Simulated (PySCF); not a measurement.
Gas-phase reaction: 2 H₂CSiH₂ + C₄H₁₀ (n-butane) = 2 (CH₃)₃Si

Energies from PySCF, thermal terms from the rigid-rotor harmonic-oscillator model, ideal gas at 1 bar. † marks an energy on the PBE0/def2-TZVP geometry and frequencies. MP2 and CCSD(T) freeze the core. Open shells (unrestricted): (CH₃)₃Si (multiplicity 2); the rest are closed-shell singlets. H₂CSiH₂, (CH₃)₃Si: computed as isolated molecules; such fragments, hydroxides, amides, oligomers or adducts are transient or little studied in the gas. MP2 isn't extrapolated to the basis-set limit. CCSD(T) isn't extrapolated to the basis-set limit.

```json
[
 {"level": "CCSD(T)/def2-SVP†", "ΔH°(298 K), kJ": "-163"},
 {"level": "MP2/def2-SVP†", "ΔH°(298 K), kJ": "-195"},
 {"level": "MP2/def2-TZVPP†", "ΔH°(298 K), kJ": "[?]"},
 {"level": "PBE/def2-TZVP†", "ΔH°(298 K), kJ": "-219"},
 {"level": "PBE0/def2-SVP†", "ΔH°(298 K), kJ": "-231"},
 {"level": "r2SCAN/def2-TZVP†", "ΔH°(298 K), kJ": "[?]"},
 {"level": "LDA/def2-TZVP†", "ΔH°(298 K), kJ": "[?]"},
 {"level": "ωB97M-V/def2-TZVP†", "ΔH°(298 K), kJ": "-210"},
 {"level": "ωB97X-V/def2-TZVP†", "ΔH°(298 K), kJ": "[?]"}
]
```

**Question.** Fill in the missing entries.

**Answer.** 
- MP2/def2-TZVPP†, ΔH°(298 K), kJ: -222
- r2SCAN/def2-TZVP†, ΔH°(298 K), kJ: -251
- LDA/def2-TZVP†, ΔH°(298 K), kJ: -224
- ωB97X-V/def2-TZVP†, ΔH°(298 K), kJ: -226
